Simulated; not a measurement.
The pair A = PH3 (SMILES P) (first 4 atoms), B = CH2F2 (SMILES FCF); geometry from B3LYP-D3(BJ)/def2-TZVP.
(charge 0, multiplicity 1):
```xyz
9

P     -0.48407    -0.46317     0.00167
H      0.54724    -1.35075     0.39516
H     -0.61490    -1.03030    -1.29180
H      0.41495     0.54534    -0.42540
F      0.56775     0.65025     2.96292
C     -0.46302     0.03810     3.61551
F     -0.13522    -1.27133     3.79942
H     -1.35115     0.09173     2.98565
H     -0.58304     0.50980     4.59196
```

Cores are frozen in the correlated methods. MP2 and its Hartree–Fock in aug-cc-pV(T+d)Z are density fitted.

The values were computed with an electronic-structure code. Each number belongs to the level named beside it.

The counterpoise-corrected interaction energy is E(AB) − E(A in the pair's basis) − E(B in the pair's basis). Total energies (hartree):

```csv
level,AB,A in the pair's basis,B in the pair's basis
HF/aug-cc-pV(D+d)Z,-580.4094573,-342.4777570,-237.9316214
MP2/aug-cc-pV(D+d)Z,-581.1077344,-342.6202293,-238.4852961
HF/aug-cc-pV(T+d)Z,-580.4891499,-342.4905855,-237.9985312
MP2/aug-cc-pV(T+d)Z,-581.3553189,-342.6639809,-238.6887218
CCSD(T)/aug-cc-pV(D+d)Z,-581.1733196,-342.6549634,-238.5162359
```

Q: Work out the counterpoise-corrected interaction energy at the basis-set limit: extrapolate the MP2 correlation part as X⁻³, take Hartree–Fock from the larger set, and add the CCSD(T) − MP2 difference of aug-cc-pV(D+d)Z.

A: 
1. Differences (1 hartree = 627.509 kcal/mol): HF/aug-cc-pV(D+d)Z -0.050; MP2/aug-cc-pV(D+d)Z -1.386; HF/aug-cc-pV(T+d)Z -0.021; MP2/aug-cc-pV(T+d)Z -1.642; CCSD(T)/aug-cc-pV(D+d)Z -1.331.
2. Correlation parts, MP2 less HF: -1.337 in aug-cc-pV(D+d)Z (X = 2), -1.621 in aug-cc-pV(T+d)Z (X = 3).
3. Limit (3³·(-1.621) − 2³·(-1.337))/(3³ − 2³) = -1.741; with HF/aug-cc-pV(T+d)Z it gives -1.761.
4. CCSD(T) less MP2 in aug-cc-pV(D+d)Z: 0.056.
Result: -1.71 kcal/mol, against -1.39 at MP2/aug-cc-pV(D+d)Z. It is an estimate of this method's limit, not of the exact value.
